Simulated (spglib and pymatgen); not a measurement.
```cif
data_CuP2YZn
_chemical_formula_sum 'Y1 Zn1 Cu1 P2'
_space_group_name_H-M_alt 'P3m1'
_space_group_IT_number 156
_space_group_name_Hall 'P 3 -2"'
_cell_length_a 3.95549
_cell_length_b 3.95549
_cell_length_c 6.53154
_cell_angle_alpha 90.000
_cell_angle_beta 90.000
_cell_angle_gamma 120.000
loop_
_atom_site_label
_atom_site_type_symbol
_atom_site_symmetry_multiplicity
_atom_site_Wyckoff_symbol
_atom_site_fract_x
_atom_site_fract_y
_atom_site_fract_z
_atom_site_occupancy
Y1 Y 1 b 0.33333 0.66667 0.98454 1
Zn1 Zn 1 a 0.00000 0.00000 0.37651 1
Cu1 Cu 1 c 0.66667 0.33333 0.63951 1
P1 P 1 c 0.66667 0.33333 0.25670 1
P2 P 1 a 0.00000 0.00000 0.74274 1
```

### Question
Which lines does a powder of this crystal give with neutron radiation (λ = 1.5401 Å)?

### Answer
Simulated powder pattern, neutron, λ = 1.5401 Å (kinematic, ideal powder, no thermal factors, coherent scattering alone; the 30 strongest lines at most, above 1 %, up to 2θ = 90°):

```csv
2θ (°),I/Imax (%),hkl
13.54,3.5,(0001)
25.98,5.7,(1 0 -1 0)
27.28,1.4,(0002)
29.41,71,(0 1 -1 1)+(1 0 -1 1)
38.03,85,(0 1 -1 2)+(1 0 -1 2)
41.43,15,(0003)
45.83,100,(1 1 -2 0)
48.01,1.9,(1 1 -2 1)
49.55,46,(1 0 -1 3)+(0 1 -1 3)
53.43,1.5,(2 0 -2 0)
54.15,2.4,(1 1 -2 2)
55.39,23,(2 0 -2 1)+(0 2 -2 1)
56.27,1.3,(0004)
61.02,38,(2 0 -2 2)+(0 2 -2 2)
62.99,9.4,(1 0 -1 4)+(0 1 -1 4)
63.47,46,(1 1 -2 3)
69.79,27,(0 2 -2 3)+(2 0 -2 3)
72.24,2.2,(0005)
72.99,2.0,(2 1 -3 0)
74.65,30,(1 2 -3 1)+(2 1 -3 1)
75.40,5.3,(1 1 -2 4)
78.23,35,(0 1 -1 5)+(1 0 -1 5)
79.55,54,(1 2 -3 2)+(2 1 -3 2)
81.32,6.8,(0 2 -2 4)+(2 0 -2 4)
84.81,42,(3 0 -3 0)
87.57,42,(2 1 -3 3)+(1 2 -3 3)
89.90,10,(1 1 -2 5)
```

Structure: Materials Project mp-1215705, relaxed with DFT. Analysis: spglib and pymatgen, 0.01 Å.
